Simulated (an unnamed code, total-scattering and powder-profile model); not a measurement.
## Two scans of Li2ScBr4

Space group R-3m (no. 166), a = 4.0426 Å, c = 43.8907 Å.

| site | atom | x | y | z |
| --- | --- | --- | --- | --- |
| 6c | Br | 0 | 0 | 0.8707 |
| 6c | Br | 2/3 | 1/3 | 0.7020 |
| 3a | Sc | 0 | 0 | 0 |
| 6c | Li | 0 | 0 | 0.8107 |

The structure is made up (other elements in a known structure type) and was relaxed with DFT (PBE) in that symmetry; it need not be stable.

Simulated profile: kinematic lines, pseudo-Voigt shape with a Gaussian part from the instrument and a Lorentzian part 0.9λ/(D cos θ) + 4ε tan θ from the sample; no absorption or asymmetry.

Set-up: Cu Kα1+Kα2 X-rays, λ = 1.5406 Å (Kα1); 5° to 60° in steps of 0.013°; instrument width H² = U tan²θ + V tan θ + W with U = 0.0146, V = -0.00139, W = 0.00596 deg²; strongest peak 100000 counts, Poisson noise, background 1 % of it at low angle.

Reference scan (large, strain-free, randomly oriented crystallites), peaks as picked:

```csv
2θ (°),height,FWHM (°)
6.041,26.6,0.080
12.098,51.9,0.085
18.187,4.3,0.097
24.323,35.4,0.111
25.512,3.5,0.115
26.713,93.9,0.118
27.412,2.5,0.117
29.197,1.0,0.120
30.264,100.0,0.126
32.695,1.9,0.134
34.045,2.1,0.139
36.832,3.2,0.150
38.517,12.9,0.149
41.801,31.5,0.101
41.904,16.1,0.031
43.520,1.5,0.102
44.803,32.2,0.098
44.917,16.1,0.039
45.248,0.6,0.090
46.579,5.1,0.098
48.725,1.0,0.072
48.945,7.1,0.099
49.077,3.5,0.050
49.823,3.3,0.100
```

Second sample, same set-up:

```csv
2θ (°),height,FWHM (°)
6.112,26.0,0.082
12.169,51.1,0.086
18.258,4.5,0.096
24.394,35.6,0.110
25.580,3.6,0.114
26.783,93.5,0.118
27.481,2.4,0.122
29.274,1.0,0.133
30.333,100.0,0.127
32.764,1.9,0.135
34.110,2.3,0.136
36.900,3.2,0.148
38.584,12.9,0.143
41.869,31.7,0.100
41.972,15.9,0.029
43.585,1.6,0.098
44.869,32.4,0.097
44.985,16.3,0.037
46.646,5.1,0.098
46.764,2.6,0.041
48.794,1.0,0.069
49.011,6.9,0.101
49.141,3.5,0.053
49.887,3.3,0.096
```

Picked widths are read at half the prominence, so those of peaks with close neighbours or at the end of the range are artefacts.

With this source every line has a Kα2 partner of half the height 0.285° tan θ higher; where the pair is resolved both are picked and the widths read narrow. Widths of the Kα1 components of isolated lines, as a doublet fit would give them without noise (reference, second sample): 003 0.077° and 0.077°, 006 0.077° and 0.077°, 009 0.078° and 0.078°, 0 0 12 0.080° and 0.080°, 101 0.080° and 0.080°, 104 0.080° and 0.080°, 015 0.081° and 0.081°, 018 0.082° and 0.082°, 0 1 11 0.083° and 0.083°, 0 0 18 0.084° and 0.084°, 0 1 14 0.085° and 0.085°, 1 0 16 0.087° and 0.087°.

Q: Name the cause of the difference and estimate its size.

Widths and heights agree; positions don't:

| hkl | 2θ ref (°) | shift (°) | shift / cos θ |
| --- | --- | --- | --- |
| 003 | 6.041 | 0.071 | 0.071 |
| 009 | 18.187 | 0.071 | 0.072 |
| 101 | 25.512 | 0.068 | 0.070 |
| 015 | 27.412 | 0.069 | 0.071 |
| 0 1 11 | 34.045 | 0.065 | 0.068 |
| 0 1 14 | 38.517 | 0.067 | 0.071 |
| 110 | 44.803 | 0.066 | 0.071 |
| 0 0 24 | 49.823 | 0.065 | 0.071 |
| 208 | 55.020 | 0.063 | 0.071 |

A zero error is the same at all angles, a displaced sample goes as −2s cos θ/R and a changed cell grows as tan θ.

The simulation used sample displaced by -0.15 mm (radius 240 mm).

Measured cost: 31 s on 4 threads of Intel Xeon 6975P-C (Granite Rapids), shared host (unnamed code, cell relaxation, PBE, Li2ScBr4, 7 atoms, k-mesh 7×7×7, cutoff 420 eV).

[Logs are printed without paths, hosts, clocks, repeated set-up lines and the standing remarks that a program may print on its own settings, such as how far it seeks lower states.]

[A formula made up here can match a known compound.]
